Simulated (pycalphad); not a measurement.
Computed with pycalphad from the COST 507 light-alloy database (1999), at 1 atm. These are 1990s assessments: newer ones move some temperatures and phases.

Task: How does the equilibrium phase assembly of Al-13.1Ce (wt.%) change on cooling from 1750 K to 500 K?

Result: 
```tsv
T (K)	phases above	phases below
900.9	LIQUID	FCC_A1 + LIQUID
897.0	FCC_A1 + LIQUID	AL11_CEND3L + FCC_A1
```
Changes were sought between steps of 25 K, so a narrower field can be missed.

Database names, with the compositions (at.%) that they take in these runs: AL11_CEND3L: Al 79 Ce 21. FCC_A1 is fcc.
